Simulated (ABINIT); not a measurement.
## KScS2 (R-3m): refractive index against wavelength

The refractive index of KScS2 (R-3m) along x below the direct gap (2.47 eV on the mesh) is read from one computed spectrum, n = √(Re ε). x, y and z are the Cartesian axes of the input cell.

It takes space group R-3m (No. 166, trigonal). The conventional cell has a = 3.811 Å, b = 3.811 Å, c = 21.719 Å, α = 90.00°, β = 90.00°, γ = 120.00°. Sc on site b is surrounded by 6 S at 2.61 Å. Around K on site a lie 6 S at 3.13 Å. Around S on site c lie 3 Sc at 2.61 Å.

Method: ABINIT 10.8.3, PBE, independent particles, k-mesh 10×10×10, Lorentzian half width 0.05 eV.

Launch of the response step: `optic optic.abi`. The run took 25.5 min, its band step included, on 4 threads of Arm Neoverse V2 (shared host).

```
wavelength (nm)  photon energy E (eV)       n
           3000                 0.413  2.6068
           2000                 0.620  2.6206
           1550                 0.800  2.6379
           1310                 0.946  2.6560
           1064                 1.165  2.6908
            850                 1.459       ?
            700                 1.771  2.8624
```

In the single-oscillator model n² − 1 = E₀E_d/(E₀² − E²), so 1/(n² − 1) = E₀/E_d − E²/(E₀E_d) is linear in E².

Working, on the rows shown:

| x = E² (eV²) | y = 1/(n² − 1) |
| --- | --- |
| 0.170801 | 0.17255 |
| 0.384302 | 0.170429 |
| 0.639837 | 0.167827 |
| 0.895757 | 0.165171 |
| 1.35784 | 0.160246 |
| 3.13716 | 0.139018 |

Means: x̄ = 1.0976, ȳ = 0.16254. Σ(x − x̄)(y − ȳ) = -0.06643, Σ(x − x̄)² = 5.846. Slope = -0.06643 / 5.846 = -0.01136; intercept = ȳ − slope · x̄ = 0.17501. Turned back into n, the line misses the rows shown by at most 0.0048.

Q: What does the fit predict for the withheld row, and how well does it do?

A: At x = 2.1276 the line gives y = 0.15084, that is 2.7622. The run gave 2.7564, so the interpolation is off by 0.0058, 2 % of the range in the table.

Refitted with all rows, the slope is -0.01127 and the intercept 0.175. These give E₀ = √(intercept/−slope) = 3.94 eV and E_d = E₀/intercept = 22.5 eV; E₀ is 1.6 times the direct gap. The electronic limit at long wavelengths, without lattice vibrations, is n = √(1 + 1/intercept) = 2.591. Excitons are left out and so are local fields; PBE gaps are as a rule too small. The values come from a sum over the points of one k-mesh and carry its error, which grows as the direct gap shrinks.

[Logs are printed without paths, hosts, clocks, repeated set-up lines and the standing remarks that a program may print on its own settings, such as how far it seeks lower states.]
